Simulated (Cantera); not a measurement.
Cantera run:

```python
import numpy as np
import cantera as ct

gas_names = """
    LiF NO2 F O3
""".split()
cond_names = """
    Li3N(s)
""".split()


# ... load() reads the species with a 1 bar reference pressure and builds the phases ...
species = {s.name: s for s in load("nasa_gas.yaml", gas_names) + load("nasa_condensed.yaml", cond_names)}
# Each term lists the table entries of one substance; the one whose range holds T is used.
reactions = {
    '9 LiF(g) + 3 NO2(g) = 9 F(g) + 3 Li3N + 2 O3(g)':
        [(-9, ['LiF']), (-3, ['NO2']), (9, ['F']), (3, ['Li3N(s)']), (2, ['O3'])],
}


def pick(names, T):
    return next(species[n] for n in names if species[n].thermo.min_temp <= T <= species[n].thermo.max_temp)


results = []
for label, terms in reactions.items():
    print(label)
    print("     T/K   dH/kJ  dS/(J/K)   dG/kJ   log10 K")
    for T in [673, 723, 773, 823, 873, 923, 973, 1023]:
        used = [(nu, pick(names, T)) for nu, names in terms]
        dH = sum(nu * s.thermo.h(T) for nu, s in used) / 1e6
        dS = sum(nu * s.thermo.s(T) for nu, s in used) / 1e3
        dG = dH - T * dS / 1e3
        logK = -dG * 1e6 / (ct.gas_constant * T * np.log(10))
        results.append((label, T, dH, dS, dG, logK, [s.name for _, s in used]))
        print(f"{T:8g} {dH:8.1f} {dS:8.1f} {dG:8.1f} {logK:8.2f}")
```

Result:

```
9 LiF(g) + 3 NO2(g) = 9 F(g) + 3 Li3N + 2 O3(g)
     T/K   dH/kJ  dS/(J/K)   dG/kJ   log10 K
     673   3523.3   -313.3   3734.2  -289.82
     723   3532.2   -300.6   3749.5  -270.89
     773   3541.5   -288.1   3764.2  -254.36
     823   3551.3   -275.8   3778.3  -239.80
     873   3561.6   -263.7   3791.8  -226.87
     923   3572.5   -251.6   3804.7  -215.31
     973   3583.8   -239.7   3817.0  -204.91
    1023   3595.5   -227.9   3828.7  -195.49
```

Source: NASA polynomial tables (part measured, part estimated), evaluated in Cantera. Condensed species are held in their standard states even where they would react or evaporate.
